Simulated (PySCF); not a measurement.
Gas-phase reaction: HgF2 + 2 Cl ⇌ HgCl2 + F2

Energies from PySCF, thermal terms from the rigid-rotor harmonic-oscillator model, ideal gas at 1 bar. † marks an energy on the PBE0/def2-TZVP geometry and frequencies; other levels use their own. CCSD(T) freezes the core. Open shells (unrestricted): Cl (multiplicity 2, electronic degeneracy 6); the rest are closed-shell singlets. Spin-orbit splitting is ignored; it lowers the true energy and changes the entropy of Cl. Hg: scalar-relativistic def2 core potential, no spin-orbit coupling. CCSD(T) isn't extrapolated to the basis-set limit; its ΔH°(298 K) is -45.5 kJ in def2-SVP and -70.0 kJ in def2-TZVPP. The harmonic model lacks anharmonicity and excited electronic states, which grow with temperature; levels with a mode under 35 cm⁻¹ are left out. Soft modes under 120 cm⁻¹ make the harmonic entropy rough for HgCl2. Warning, large T1 diagnostic: HgF2 (CCSD(T)/def2-SVP†).

| level | ΔE electronic, kJ | ΔH°(298 K), kJ | ΔS°(298 K), J/K | ΔG°(600 K), kJ |
|---|---|---|---|---|
| BLYP/def2-TZVP† | -66 | -65 | -111 | 2 |
| CCSD(T)/def2-SVP† | -46 | -46 | -111 | 22 |
| CCSD(T)/def2-TZVPP† | -71 | -70 | -111 | -3 |
| PBE0/def2-TZVP | -92 | -91 | -111 | -24 |
| ωB97M-V/def2-TZVP† | -93 | -92 | -111 | -25 |
| ωB97X-V/def2-TZVP† | -85 | -84 | -111 | -17 |
ΔH° is lowest at ωB97M-V/def2-TZVP† and highest at CCSD(T)/def2-SVP†. No reference value is set beside these.
